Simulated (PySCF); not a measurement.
Method: TPSSh-D3(BJ)/def2-TZVP // PBE-D3(BJ)/def2-SVP (PySCF). Gas-phase values, no solvent. One relaxed conformer stands for a flexible species; it need not be the lowest. 

Reference species: [Zr(OH)4] (neutral, multiplicity 1).

```
Item                                                            Result
------------------------------------------------------------  --------
mean distance from the central atom to its bonded neighbours   1.939 Å
coordination number                                                  4
LUMO                                                          -0.20 eV
```

Changed species: [Zr(OH)(H)3] (3 of 4 OH replaced by H; the reference has 0 of 4 OH replaced by H).

Q: Predict the effect on the mean distance from the central atom to its bonded neighbours, coordination number and LUMO.

A: the mean distance from the central atom to its bonded neighbours falls by 0.065 Å, to 1.874 Å; the coordination number is nearly the same; the LUMO falls by 1.97 eV, to -2.17 eV.
